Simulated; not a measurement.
# Lattice dynamics of (BeO)1(BN)3 [0001] superlattice, started as wurtzite, part 2 of 2

Wanted: phonon frequencies of (BeO)1(BN)3 [0001] superlattice, started as wurtzite and what follows from them.

DFT PBEsol, scalar-relativistic, plane waves, PAW.

So far. Step 4 (Relaxing to small forces for the phonons): The largest force component left is 0.29 meV/Å and the pressure is -0.003 GPa, within the tolerances set. The cell now holds 6.84 Å³/atom. The relaxed cell has a = 2.608, c = 9.284 Å (conventional setting).

The structure was built from a prototype and need not be the compound's stable phase.

## 5. Modes at Γ

The zone centre is the only wavevector solved here; it holds the modes that light can see, as far as symmetry allows. The response to a homogeneous field gives the Born charges and the dielectric tensor, and its change with displacement the Raman tensors.

The input, input.yaml:

```yaml
crystal:
  lattice:
    - [2.6082630155, 0.0, 0.0]
    - [-1.3041315077, 2.2588220312, 0.0]
    - [0.0, 0.0, 9.2843191485]
  atoms:
    - { symbol: B, position: [0.6666666667, 0.3333333333, 0.2906982405] }
    - { symbol: B, position: [0.3333333333, 0.6666666667, 0.5159573107] }
    - { symbol: B, position: [0.6666666667, 0.3333333333, 0.7428673881] }
    - { symbol: Be, position: [0.3333333333, 0.6666666667, -0.0647081536] }
    - { symbol: "N", position: [0.6666666667, 0.3333333333, 0.4517778871] }
    - { symbol: "N", position: [0.3333333333, 0.6666666667, 0.6766656087] }
    - { symbol: "N", position: [0.6666666667, 0.3333333333, 0.9027782268] }
    - { symbol: O, position: [0.3333333333, 0.6666666667, 0.2339634916] }
kpoints:
  mp_grid: { grid: [18, 18, 4] }
hamiltonian:
  xc: pbesol
scf:
  occupations: { method: fixed }
output:
  eigenvalues: true
phonons:
  method: dfpt
  dielectric: true
  rigid_motions: translations
  raman: true
```

Command:

```bash
$ dft run input.yaml --threads 4 --pin off --max-ram 14336MiB --backend cpu --events-out ev --progress --plain --runs-dir out
```

Numbers of over 12 decimals in the logs are rounded to 6 here.

Log:

```text
[...]
Crystal: 8 atoms, lattice volume = 54.700 Å³
Basis set: ecut = 420 eV, 1105 PW (Γ), exchange–correlation on 36×36×128 points (8 copies of the dense FFT grid, shifted against one another)
Bands: 24, of which v1, the nominal top of the filled ones, is band 16 counted from 1 (15 counted from 0)
Symmetry: 6 space group operations
k-points: 353 of 1296 (irreducible under 2 space group operations, time reversal used)
[...]
SCF iter   1: F=—  HF=-2251.973297 eV  |F-HF|=—  |Δ(HF+E_count)|=         —  Δρ=1.33e-2  dr2=1.69e-1  ethr=1.77e-3  ⟨swp⟩=4.7  Hψ=35931  notcnv=0  defer=2006
[...]
SCF iter  11: F=-2251.913265 eV  HF=-2251.913265 eV  |F-HF|=1.17e-10  |Δ(HF+E_count)|=  5.77e-10  Δρ=6.57e-7  dr2=8.96e-11  ethr=1.00e-12  ⟨swp⟩=12.4  Hψ=58726  notcnv=0
SCF 1 converged in 11 iterations: F = -2251.913265 eV  dr2 = 8.96e-11
[...]
DFPT response loops at Γ: preconditioner auto → Resta (q_TF=auto, 2.495 Å⁻¹)  ε∞=10.8 (no band partly filled); β = 1.00, the filter's whole step (`scf.mixing.beta` (0.50) is not read by the response loops at its default; to damp them type it under 1.00, their step now; it binds the ground state too); Broyden in place of MSR1
── the response to a field inside a basis, on 18×18×4 k-points: an SCF that follows is theirs, and a resumed run solves both again ──
Bands: 17, of which v1, the nominal top of the filled ones, is band 16 counted from 1 (15 counted from 0)
k-points: 342 of 1296 (irreducible under 2 space group operations, time reversal used)
[...]
Eigensolver: Dense (342 Hₖ)
SCF iter   1: F=—  HF=-2251.911907 eV  |F-HF|=—  |Δ(HF+E_count)|=         —  Δρ=5.19e-4  dr2=2.26e-5  ethr=1.00e-1
[...]
SCF iter   8: F=-2251.911917 eV  HF=-2251.911917 eV  |F-HF|=2.73e-12  |Δ(HF+E_count)|=  1.23e-11  Δρ=3.07e-7  dr2=3.01e-11  ethr=1.00e-12
SCF 1 converged in 8 iterations: F = -2251.911917 eV  dr2 = 3.01e-11
[...]
SCF converged after 11 iterations
Free energy (F): -2251.913265 eV
[...]
Internal energy: -2251.913265 eV  (E = F + TS)
E sigma→0 (E₀):  -2251.913265 eV
Fermi energy:    11.197100 eV
[...]
--- Band table (eV; the first three rows and the last of 353) ---
  k-point 0: bands = [... 12 lower, 8.5464, 8.5464, 11.1971, 11.1971, 11.9153, 14.8877, 14.8877, 15.5843, ... 4 higher]
  k-point 1: bands = [... 12 lower, 8.5469, 8.5469, 11.1970, 11.1970, 11.9562, 14.8871, 14.8871, 15.5349, ... 4 higher]
  k-point 2: bands = [... 12 lower, 8.5472, 8.5472, 11.1968, 11.1968, 11.9963, 14.8865, 14.8865, 15.4894, ... 4 higher]
  k-point 352: bands = [... 12 lower, 4.3887, 6.4358, 7.2383, 8.5205, 13.6985, 15.2441, 16.4462, 16.8337, ... 4 higher]
--- Phonons (Γ-DFPT): 16 representative perturbations + reference, on 353 of 1296 k-points (Σ response iterations 48) ---
  k mesh reduced under 2 symmetry operations, with k and −k counted as one. Each operation leaves every solved perturbation unchanged. A smaller set is not considered because the run solves the response to a homogeneous field
  ASR residual: 3.812e-4 → 0.000e0 eV/Å²; symmetrization residual: 2.646e-5 eV/Å²
  ASR residual per site (eV/Å²): 4.73e-5 1.63e-4 3.08e-5 3.81e-4 2.48e-4 1.44e-4 1.46e-4 1.42e-4
  Γ frequencies (cm⁻¹): 0.00 0.00 0.00 180.60 180.60 317.26 317.26 357.50 428.07 428.07 599.15 599.15 615.25 719.98 738.56 738.56 827.72 827.72 932.95 1112.95 1210.85 1210.85 1253.15 1275.01
  ε∞ (high-frequency dielectric tensor):
        4.213937    -0.000000     0.000000
       -0.000000     4.213937     0.000000
        0.000000     0.000000     4.033695
  ε⁰ (static dielectric tensor: ions relaxed, cell fixed):
        8.123024    -0.000000    -0.000000
       -0.000000     8.123024     0.000000
       -0.000000     0.000000     6.132004
  ε⁰ − ε∞ (ionic part):
        3.909087    -0.000000    -0.000000
       -0.000000     3.909087     0.000000
       -0.000000     0.000000     2.098309
  softest optical mode at Γ: 180.60 cm⁻¹; the repairs (sum rule, projections) moved no ω² at Γ by more than (5.54 cm⁻¹)²
  Born effective charges Z* (e; rows j = field, columns β = displacement):
    site 0:
         2.44683   -0.00000    0.00000
        -0.00000    2.44683    0.00000
         0.00000    0.00000    2.23769
    site 1:
         1.98918   -0.00000    0.00000
        -0.00000    1.98918    0.00000
         0.00000    0.00000    1.58531
    site 2:
         1.99204   -0.00000    0.00000
        -0.00000    1.99204    0.00000
         0.00000    0.00000    1.72046
    site 3:
         1.60838   -0.00000   -0.00000
        -0.00000    1.60838    0.00000
        -0.00000    0.00000    1.32906
    site 4:
        -2.05803    0.00000   -0.00000
         0.00000   -2.05803   -0.00000
        -0.00000   -0.00000   -1.70957
    site 5:
        -2.08196    0.00000   -0.00000
         0.00000   -2.08196   -0.00000
         0.00000   -0.00000   -1.64053
    site 6:
        -1.90666    0.00000   -0.00000
         0.00000   -1.90666   -0.00000
         0.00000   -0.00000   -2.12657
    site 7:
        -1.98977    0.00000   -0.00000
         0.00000   -1.98977   -0.00000
        -0.00000   -0.00000   -1.39585
  Z* charge neutrality: 1.750e-3 e pre-enforcement
  solved inside a basis spanned on kpoints, on 18×18×4 k-points: ε∞ is read to err by 1.4e-2, Z* by 9.7e-3 e (field_mesh: kpoints solves on kpoints); Z* is corrected for what the basis lacks
  Raman tensors (in the event stream and the table raman_tensors.tsv): an entry may err by 1.6e0 Å², one of the second-order susceptibility by 5.5e0 pm/V (basis, points and sum rule); their sum over the sites missed zero by 3.923e-5 Å² ahead of its enforcement
  optical modes at Γ without the LO–TO term, one row a degenerate level:
      ω (cm⁻¹)  modes    IR ((D/Å)²/amu)  static Raman (Å⁴/amu)  depolarisation
        180.60      2             0.1565                 0.4360           0.750
        317.26      2             0.1086                 3.1597           0.750
        357.50      1             0.3459                67.1863           0.075
        428.07      2             0.4003                 0.2933           0.750
        599.15      2            25.1209                17.6175           0.750
        615.25      1             1.7428                67.9528           0.038
        719.98      1            10.7375               102.0236           0.029
        738.56      2             0.5513                23.5764           0.750
        827.72      2            70.3148                35.1892           0.750
        932.95      1             0.0109                11.7935           0.065
       1112.95      1            25.8496               152.8475           0.028
       1210.85      2            27.5997                34.9070           0.750
       1253.15      1             7.6859               279.7539           0.012
       1275.01      1             0.0217                18.7334           0.001
  optical modes at Γ + LO–TO along q̂ = [1.0000, 0.0000, 0.0000]:
      ω (cm⁻¹)  modes    IR ((D/Å)²/amu)  static Raman (Å⁴/amu)  depolarisation
        180.60      1             0.0782                 0.2180           0.750
        181.61      1             0.0202                 0.0090           0.750
        317.26      1             0.0543                 1.5798           0.750
        317.64      1             0.0121                 0.8434           0.750
        357.50      1             0.3459                67.1863           0.075
        428.07      1             0.2002                 0.1467           0.750
        428.96      1             0.0344                 0.8435           0.750
        599.15      1            12.5604                 8.8087           0.750
        615.25      1             1.7428                67.9528           0.038
        639.80      1             2.1448                 8.9980           0.750
        719.98      1            10.7375               102.0236           0.029
        738.56      1             0.2757                11.7882           0.750
        739.16      1             0.0336                 9.8976           0.750
        827.72      1            35.1574                17.5946           0.750
        932.95      1             0.0109                11.7935           0.065
        994.12      1            24.5069                56.9707           0.750
       1112.95      1            25.8496               152.8475           0.028
       1210.85      1            13.7999                17.4535           0.750
       1253.15      1             7.6859               279.7539           0.012
       1275.01      1             0.0217                18.7334           0.001
       1298.16      1            35.3741               204.2004           0.750
  optical modes at Γ + LO–TO along q̂ = [0.0000, 1.0000, 0.0000]:
      ω (cm⁻¹)  modes    IR ((D/Å)²/amu)  static Raman (Å⁴/amu)  depolarisation
        180.60      1             0.0782                 0.2180           0.750
        181.61      1             0.0202                 0.0090           0.750
        317.26      1             0.0543                 1.5798           0.750
        317.64      1             0.0121                 0.8434           0.750
        357.50      1             0.3459                67.1863           0.075
[...]
optical modes at Γ + LO–TO along q̂ = [0.0000, 0.0000, 1.0000]:
      ω (cm⁻¹)  modes    IR ((D/Å)²/amu)  static Raman (Å⁴/amu)  depolarisation
[...]
360.39      1             0.1329                50.8155           0.112
        428.07      2             0.4003                 0.2933           0.750
        599.15      2            25.1209                17.6175           0.750
        621.64      1             0.3751                33.5756           0.090
        738.56      2             0.5513                23.5764           0.750
        770.49      1             5.3409                70.6492           0.180
        827.72      2            70.3148                35.1892           0.750
        932.99      1             0.0052                12.1916           0.074
       1192.28      1             9.4270                80.4269           0.008
       1210.85      2            27.5997                34.9070           0.750
       1274.93      1             0.0177                35.4385           0.001
       1323.19      1            31.0955              1230.6441           0.000
```

Wall time 8.8 min (4 threads of AMD EPYC 9R14 (Zen 4), shared host); peak memory 4.1 GiB; 34 min of CPU time.

The column dr2 measures how far the density is from self-consistency, as an energy; F and HF (Harris–Foulkes) agree once it is small.

This step gave:

```
sum-rule residual before enforcement                    : 3.81e-4 eV/Å²
miss of the charge sum rule                             : 0.001750 e
estimated error of the dielectric tensor                : 0.01365
estimated error of the Born charges                     : 0.009743 e
point group                                             : 3m
highest optical mode at the zone centre (no LO-TO term) : 1275 cm⁻¹
lowest optical zone-centre mode                         : 180.6 cm⁻¹
mean high-frequency dielectric constant                 : 4.154
largest Born charge (third of the trace)                : 2.377 e
mean static dielectric constant                         : 7.459
top of the zone-centre spectrum with the field          : 1323 cm⁻¹
```

Without the LO-TO term. Patterns of degenerate modes are one choice out of their space. Modes at Γ, with each element's share of the kinetic energy:

```csv
mode,frequency (cm⁻¹),symmetry,B %,Be %,N %,O %
1,0.0,acoustic,33,9,42,16
2,0.0,acoustic,33,9,42,16
3,0.0,acoustic,33,9,42,16
4,180.6,E,20,19,36,25
5,180.6,E,20,19,36,25
6,317.3,E,23,10,46,21
7,317.3,E,23,10,46,21
8,357.5,A1,18,24,25,32
9,428.1,E,31,2,53,14
10,428.1,E,31,2,53,14
11,599.1,E,76,0,0,24
12,599.1,E,76,0,0,24
13,615.2,A1,14,48,21,17
14,720.0,A1,21,15,41,22
15,738.6,E,59,1,40,0
16,738.6,E,59,1,40,0
17,827.7,E,58,0,42,0
18,827.7,E,58,0,42,0
19,933.0,A1,18,2,70,9
20,1113.0,A1,68,0,30,2
21,1210.8,E,0,59,41,0
22,1210.8,E,0,59,41,0
23,1253.2,A1,64,0,35,1
24,1275.0,A1,64,0,35,1
```

Displacements in mode 5 (180.6 cm⁻¹), the largest set to 1:
```
B1   0.00 -0.77  0.00
B2   0.00 -0.27  0.00
B3   0.00  0.48  0.00
Be4  0.01  1.00  0.00
N5   0.00 -0.46  0.00
N6   0.00  0.25  0.00
N7   0.01  0.99  0.00
O8   0.00 -0.87  0.00
```

Displacements in mode 21 (1210.8 cm⁻¹), the largest set to 1:
```
B1   0.00  0.00  0.00
B2   0.00  0.00  0.00
B3   0.00  0.05  0.00
Be4  0.02  1.00  0.00
N5   0.00  0.00  0.00
N6   0.00 -0.02  0.00
N7  -0.01 -0.67  0.00
O8   0.00  0.00  0.00
```

Optical modes at the zone centre, without and with the macroscopic field of the longitudinal modes; each column is sorted by frequency, so a row need not hold one and the same mode. Modes with and without the field, by row:

```csv
rank among optical modes,no field (cm⁻¹),"q along (1, 0, 0) (cm⁻¹)","q along (0, 0, 1) (cm⁻¹)"
1,180.6,180.6,180.6
2,180.6,181.6,180.6
3,317.3,317.3,317.3
4,317.3,317.6,317.3
5,357.5,357.5,360.4
6,428.1,428.1,428.1
7,428.1,429,428.1
8,599.1,599.1,599.1
9,599.1,615.2,599.1
10,615.2,639.8,621.6
11,720,720,738.6
12,738.6,738.6,738.6
13,738.6,739.2,770.5
14,827.7,827.7,827.7
15,827.7,933,827.7
16,933,994.1,933
17,1113,1113,1192
18,1211,1211,1211
19,1211,1253,1211
20,1253,1275,1275
21,1275,1298,1323
```

Born charge (rows field, columns displacement) (e), principal values of the symmetric part by kind of site:

```csv
atom,atoms with these values,low,middle,high,mean
B1,1,2.24,2.45,2.45,2.38
B2,1,1.59,1.99,1.99,1.85
B3,1,1.72,1.99,1.99,1.90
Be4,1,1.33,1.61,1.61,1.52
N5,1,-2.06,-2.06,-1.71,-1.94
N6,1,-2.08,-2.08,-1.64,-1.93
N7,1,-2.13,-1.91,-1.91,-1.98
O8,1,-1.99,-1.99,-1.40,-1.79
```

In full for N6:

```
-2.08  0.00  0.00
 0.00 -2.08  0.00
 0.00  0.00 -1.64
```

High-frequency dielectric tensor:

```
4.21 0.00 0.00
0.00 4.21 0.00
0.00 0.00 4.03
```

Static dielectric tensor (ions relaxed, fixed cell):

```
8.12 0.00 0.00
0.00 8.12 0.00
0.00 0.00 6.13
```

Transverse modes. Lines of the infrared spectrum (strongest = 100):

```csv
position (cm⁻¹),label,relative intensity
181,E,0.2
317,E,0.2
358,A1,0.5
428,E,0.6
599,E,36
615,A1,2.5
720,A1,15
739,E,0.8
828,E,100
933,A1,0.0
1113,A1,37
1211,E,39
1253,A1,11
1275,A1,0.0
```

Activity x (w_L - w)^4 (n + 1)/w, 532 nm, 300 K; the tensors are static ones, while 532 nm light lies above the computed direct gap, where resonance would change the heights; modes without the macroscopic field alone. Lines of the Raman spectrum (strongest = 100):

```csv
position (cm⁻¹),label,relative intensity
181,E,1.9
317,E,5.6
358,A1,100
428,E,0.3
599,E,13
615,A1,48
720,A1,59
739,E,13
828,E,17
933,A1,4.9
1113,A1,51
1211,E,10
1253,A1,80
1275,A1,5.2
```

Static second-order susceptibility (pm/V), twice the coefficient d of second-harmonic generation. Second order susceptibility, by row:

```csv
field along,xx,yy,zz,yz,xz,xy
x,0,0,0,0,36.05,-10.73
y,-10.73,10.73,0,36.05,0,0
z,36.05,36.05,21.03,0,0,0
```

Before it was imposed, the acoustic sum rule was missed by 3.8e-4 eV/Å² and the charge sum rule by 0.0017 e. Small misses are needed for a sound result but don't prove that mesh and cutoff are converged. The lowest optical mode is real, 181 cm⁻¹.

## 6. Isotope substitution, element B, natural mass 10.81 amu

An isotope changes the mass and not the force constants, so no new electronic calculation is needed; the shifts show which modes move this element.

The same force constants with the mass of B changed from 10.810 to 10.013 u (phonopy, no LO-TO term). Both lists are sorted by frequency; levels can cross, so a row need not hold one and the same mode. Modes under 3 cm⁻¹ are left out. Isotope shifts, by row:

```csv
q,rank,natural mass (cm⁻¹),changed mass (cm⁻¹)
0 0 0,4,180.6,181.9
0 0 0,5,180.6,181.9
0 0 0,6,317.3,320
0 0 0,7,317.3,320
0 0 0,8,357.5,359.9
0 0 0,9,428.1,432.9
0 0 0,10,428.1,432.9
0 0 0,11,599.1,617.2
0 0 0,12,599.1,617.2
0 0 0,13,615.2,618.4
0 0 0,14,720,725.7
0 0 0,15,738.6,755.9
0 0 0,16,738.6,755.9
0 0 0,17,827.7,846.5
0 0 0,18,827.7,846.5
0 0 0,19,933,938.9
0 0 0,20,1113,1143
0 0 0,21,1211,1211
0 0 0,22,1211,1211
0 0 0,23,1253,1285
0 0 0,24,1275,1308
```

A mode of this element alone would shift by +3.90 %. The highest zone-centre frequency without the field goes from 1275.0 to 1307.5 cm⁻¹ (+2.6 %). The product of the frequency ratios over all optical modes at Γ is 1.361; the product rule, (m/m′)^(3k/2) (M′/M)^(3/2) with k = 3 such atoms and M the mass of the cell, gives 1.361.

## 7. Another isotope, element N, natural mass 14.007 amu

The same for N, from 14.01 to 15.00 u.

A mode of this element alone would shift by -3.37 %. The highest zone-centre frequency without the field goes from 1275.0 to 1260.6 cm⁻¹ (-1.1 %). The product of the frequency ratios over all optical modes at Γ is 0.768; the product rule, (m/m′)^(3k/2) (M′/M)^(3/2) with k = 3 such atoms and M the mass of the cell, gives 0.768.

## 8. Isotope substitution, element O, natural mass 15.999 amu

The same for O, from 16.00 to 18.00 u.

A mode of this element alone would shift by -5.72 %. The highest zone-centre frequency without the field goes from 1275.0 to 1274.4 cm⁻¹ (-0.0 %). The product of the frequency ratios over all optical modes at Γ is 0.863; the product rule, (m/m′)^(3k/2) (M′/M)^(3/2) with k = 1 such atoms and M the mass of the cell, gives 0.863.

## 9. What came out

```
space group after relaxation (within 0.01 Å)            : P3m1
volume per atom                                         : 6.84 Å³
gap on the k-mesh                                       : 0.516 eV
highest optical mode at the zone centre (no LO-TO term) : 1275 cm⁻¹
top of the zone-centre spectrum with the field          : 1323 cm⁻¹
lowest optical zone-centre mode                         : 181 cm⁻¹
mean high-frequency dielectric constant                 : 4.15
mean static dielectric constant                         : 7.46
largest Born charge (third of the trace)                : 2.38 e
imaginary modes at Γ (the only wavevector solved)       : none
```

In words: The structure is stable against zone-centre distortions, since no mode there is imaginary; runs at other wavevectors are not part of this account. Without the field, the optical modes at Γ span 181 to 1275 cm⁻¹. The dispersion is not part of this account. With the macroscopic field of the longitudinal modes the top of the zone-centre spectrum lies at 1323 cm⁻¹, against 1275 cm⁻¹ without it. Lattice motion raises the mean dielectric constant from 4.154 to 7.459. The strongest infrared line is at 828 cm⁻¹. Averaged over orientations, the strongest Raman line at 532 nm and 300 K is at 358 cm⁻¹, among the modes without the field; their longitudinal partners can be Raman active too. The tensors are the static, non-resonant ones, while 532 nm light (2.33 eV) lies above the computed gap. The starting cell was built on a prototype and not taken from a measurement, so the phase need not exist. These are harmonic frequencies at zero temperature: anharmonic shifts, linewidths and thermal expansion are left out.

[Logs are printed without paths, hosts, clocks, repeated set-up lines and the standing remarks that a program may print on its own settings, such as how far it seeks lower states.]

[Hosts, paths, dates, database ids (printed as entryN), source tags and the programs' standing remarks are cut or masked in the printed files.]
